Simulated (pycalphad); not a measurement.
Source of the numbers: pycalphad with the COST 507 light-alloy database (1999); pressure 1 atm. These are 1990s assessments: newer ones move some temperatures and phases. Kinetics are ignored, which matters at the lower temperatures.

Molar enthalpy of Al-82.1Cu (at.%) in equilibrium (SER reference):

```
T (K)  H (kJ/mol)           phases
-----  ----------  ---------------
2050        51.84           liquid
1970        49.25           liquid
1890        46.66           liquid
1810        44.07           liquid
1730        41.48           liquid
1650        38.89           liquid
1570        36.29           liquid
1490        33.70           liquid
1410        31.11           liquid
1370        29.82           liquid
1330        28.52           liquid
1290        16.67        fcc + bcc
1250        15.39        fcc + bcc
1170        12.84        fcc + bcc
1090        10.32              fcc
1010         7.97              fcc
930          5.63              fcc
850          3.31              fcc
770          1.05              fcc
690         -1.18              fcc
610         -3.36              fcc
530         -5.70  fcc + GAMMA_D83
```

Cooling from 1330 K to 1290 K, across the freezing range, releases 11.9 kJ/mol, or 208 J/g. The slope is 32 J/(mol K) in the liquid and 32 J/(mol K) just below the solidus, where it includes any heat of precipitation. Liquidus 1311 K, solidus 1309 K. Changes were sought between steps of 40 K, so a narrower field can be missed.

Database names, with the compositions (at.%) that they take in these runs: GAMMA_D83: Cu 69 Al 31.
